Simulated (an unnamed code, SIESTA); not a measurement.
**Code comparison for Rb3Bi (Fm-3m, 4 atoms in the cell)**

Relaxation of cell and atoms.

```
CELL_PARAMETERS angstrom
      0.00000     4.42135     4.42135
      4.42135     0.00000     4.42135
      4.42135     4.42135     0.00000
ATOMIC_POSITIONS crystal
  Rb 0.75000 0.75000 0.75000
  Rb 0.25000 0.25000 0.25000
  Rb 0.50000 0.50000 0.50000
  Bi 0.00000 0.00000 0.00000
```

Shared settings, as the unnamed code writes them: kpoints.mp_grid.grid = 9 9 9; scf.occupations.method = fermi_dirac; scf.occupations.width = 0.1 eV. Potentials and cutoffs stand in the table.

| code | model | final volume (Å³/atom) | cutoff |
|---|---|---|---|
| unnamed code | LDA (PW92), PAW files made with PBE | 40.81 | default |
| SIESTA | LDA PW92, numerical atomic orbitals DZP, PseudoDojo LDA standard norm-conserving potentials (rewritten from UPF to PSML) | 45.10 | grid 400 Ry |

On the unnamed code's run: spin-orbit coupling is off.

The spread over the programs that give each value: final volume within 4.29 Å³/atom.

SIESTA uses small atom-centred bases, whose incompleteness enters pressures, forces and empty levels differently from a plane-wave cutoff. The programs treat the finite-basis stress differently while the cell relaxes: the unnamed code adds an estimate of it.

The starting cell comes from a database of computed structures (which also holds hypothetical and non-ambient phases and stackings), without a prior relaxation at this level. Its lattice was rescaled by a random factor within 2.5 % of one.

Keys are those of the unnamed code.
